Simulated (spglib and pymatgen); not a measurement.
# PrMnSi structure problem

```yaml
crystal:
  lattice:
    - [3.98454, 0.00000, 0.00000]
    - [0.00000, 3.98454, 0.00000]
    - [0.00000, 0.00000, 7.64727]
  atoms:
    - { symbol: Pr, position: [0.00000, 0.50000, 0.32478] }
    - { symbol: Pr, position: [0.50000, 0.00000, 0.67522] }
    - { symbol: Mn, position: [0.00000, 0.00000, 0.00000] }
    - { symbol: Mn, position: [0.50000, 0.50000, 0.00000] }
    - { symbol: Si, position: [0.00000, 0.50000, 0.82047] }
    - { symbol: Si, position: [0.50000, 0.00000, 0.17953] }
```

Convert this structure to an XYZ file.


```xyz
6
Lattice="3.9845 0.0000 0.0000 0.0000 3.9845 0.0000 0.0000 0.0000 7.6473" Properties=species:S:1:pos:R:3 pbc="T T T"
Pr     0.0000     1.9923     2.4837
Pr     1.9923     0.0000     5.1636
Mn     0.0000     0.0000     0.0000
Mn     1.9923     1.9923     0.0000
Si     0.0000     1.9923     6.2744
Si     1.9923     0.0000     1.3729
```

The structure is the DFT-relaxed one (GGA, GGA+U or r2SCAN) of Materials Project entry mp-20333. Worked out with spglib and pymatgen to 0.01 Å.
